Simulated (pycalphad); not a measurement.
Effect of Mn content in Fe-Mn

Source of the numbers: pycalphad with the COST 507 light-alloy database (1999); pressure 1 atm. These are 1990s assessments: newer ones move some temperatures and phases. Phase fractions are per mole of atoms. Diffusion is slow at the low end, where real alloys seldom reach equilibrium.

```tsv
alloy	liquidus (°C)	first solid	solidus (°C)	phases at 677 °C
Fe-0.31Mn (at.%)	1536	BCC_A2	1536	BCC_A2 1.00
Fe-0.46Mn (at.%)	1535	BCC_A2	1535	BCC_A2 1.00
Fe-0.61Mn (at.%)	1535	BCC_A2	1534	BCC_A2 1.00
Fe-0.92Mn (at.%)	1533	BCC_A2	1532	BCC_A2 1.00
Fe-1.22Mn (at.%)	1532	BCC_A2	1530	BCC_A2 1.00
```

BCC_A2 is bcc.
